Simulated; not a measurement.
Band structure of PbO (P1, 8 atoms in the cell).

```xyz
8
Lattice="5.7908 0.0000 0.0000 0.0000 5.9551 0.0000 0.0000 0.0000 5.4517" Properties=species:S:1:pos:R:3 pbc="T T T"
Pb     2.8224     1.5926     4.1273
Pb     3.0068     4.2719     1.4055
Pb     0.1067     1.6297     1.3274
Pb     5.6133     4.3464     4.0356
O      0.6663     2.2370     4.7828
O      5.1484     3.6711     1.9462
O      2.2370     2.3551     2.0232
O      3.5622     3.7166     4.7654
```

Method: PBEsol, PAW files made with PBE (plane waves).

Settings: kpoints.mp_grid.grid = 3 3 3; hamiltonian.xc = pbesol; hamiltonian.pseudopotentials = {kind: paw} (the program's default PAW files); scf.occupations.method = fermi_dirac; scf.occupations.width = 0.01 eV; kpoints.band_path.npoints = 8.

The starting cell comes from a database of computed structures (which also holds hypothetical and non-ambient phases and stackings), without a prior relaxation at this level. Its atoms were displaced at random from the sites of space group no. 29. Spin-orbit coupling is off.

### Question
Predict the gap along the standard path and the places of the band edges.

### Answer
The gap along the path is 2.06 eV, from Γ to a point between R and T; the smallest direct gap on it is 2.51 eV.

Levels in eV from the top of the valence band on the path, bands 37 to 44:
```tsv
point	37	38	39	40	41	42	43	44
Γ	-1.20	-0.91	-0.47	0.00	2.74	2.98	3.23	4.40
X	-1.25	-1.20	-0.74	-0.49	3.27	3.60	3.98	4.15
S	-1.28	-1.23	-1.19	-1.08	2.96	3.04	3.07	3.41
Y	-1.02	-0.94	-0.53	-0.51	3.70	3.86	3.98	4.14
Z	-0.74	-0.65	-0.41	-0.15	3.01	3.11	3.29	4.23
U	-0.93	-0.75	-0.58	-0.38	2.78	2.96	3.22	3.24
R	-0.95	-0.85	-0.71	-0.62	2.18	2.20	2.28	2.48
T	-0.91	-0.75	-0.60	-0.50	2.84	2.94	3.40	3.57
```

Keys are those of the program.
